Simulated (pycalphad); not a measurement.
**Phase fractions of Al-19.2Ta (at.%)**

CALPHAD calculation (pycalphad, COST 507 light-alloy database (1999)), 1 atm. The database dates from 1999; later assessments differ in places, in temperatures and in the compounds included. Phase fractions are per mole of atoms. Diffusion is slow at the low end, where real alloys seldom reach equilibrium.

| T (K) | liquid | AL3M_D022 | fcc |
|---|---|---|---|
| 1850 | 0.538 | 0.462 | - |
| 1775 | ___ | ___ | - |
| 1700 | 0.291 | 0.709 | - |
| 1625 | 0.266 | 0.734 | - |
| 1550 | 0.252 | 0.748 | - |
| 1475 | 0.244 | 0.756 | - |
| 1400 | 0.239 | 0.761 | - |
| 1325 | 0.236 | 0.764 | - |
| 1250 | 0.234 | 0.766 | - |
| 1175 | 0.233 | 0.767 | - |
| 1100 | 0.233 | 0.767 | - |
| 1025 | 0.232 | 0.768 | - |
| 950 | 0.232 | 0.768 | - |
| 875 | - | 0.767 | 0.233 |
| 800 | - | 0.768 | 0.232 |
| 725 | - | 0.768 | 0.232 |
| 650 | - | 0.768 | 0.232 |
| 575 | - | 0.768 | 0.232 |
| 500 | - | 0.768 | 0.232 |

What belongs in the gaps?


- 1775, liquid: 0.349
- 1775, AL3M_D022: 0.651

Database names, with the compositions (at.%) that they take in these runs: AL3M_D022: Al 75 Ta 25.
